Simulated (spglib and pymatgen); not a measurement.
Nd₂MgCu₂ structure problem

An unreduced description of a crystal follows.

```yaml
crystal:
  lattice:
    - [0.00000, 7.81145, 3.80574]
    - [-7.81145, 7.81145, 0.00000]
    - [-7.81145, 7.81145, 3.80574]
  atoms:
    - { symbol: Cu, position: [0.86385, 0.77690, 0.97873] }
    - { symbol: Cu, position: [0.10579, 0.51884, 0.73679] }
    - { symbol: Cu, position: [0.34773, 0.01884, 0.49485] }
    - { symbol: Cu, position: [0.10579, 0.27690, 0.73679] }
    - { symbol: Mg, position: [0.60579, 0.89787, 0.23679] }
    - { symbol: Mg, position: [0.60579, 0.39787, 0.23679] }
    - { symbol: Nd, position: [0.44637, 0.06816, 0.89621] }
    - { symbol: Nd, position: [0.10579, 0.22758, 0.23679] }
    - { symbol: Nd, position: [0.10579, 0.56816, 0.23679] }
    - { symbol: Nd, position: [0.76521, 0.72758, 0.57737] }
```

### Question
Determine the space group and list the independent atoms.

### Answer
Tetragonal, point group 4/mmm, Pearson symbol tP10; the primitive cell holds 10 atoms. Sites, in one of the equivalent choices of origin:

Space group P4/mbm (No. 127); a = 7.811 Å, b = 7.811 Å, c = 3.806 Å, α = 90.00°, β = 90.00°, γ = 90.00°

```tsv
atom	site	symmetry	x	y	z
Nd	4h	m.2m	0.3297	0.1703	0.5000
Mg	2a	4/m..	0.0000	0.0000	0.0000
Cu	4g	m.2m	0.1210	0.3790	0.0000
```

The structure is the DFT-relaxed one (GGA, GGA+U or r2SCAN) of Materials Project entry mp-16638. Worked out with spglib and pymatgen to 0.01 Å.
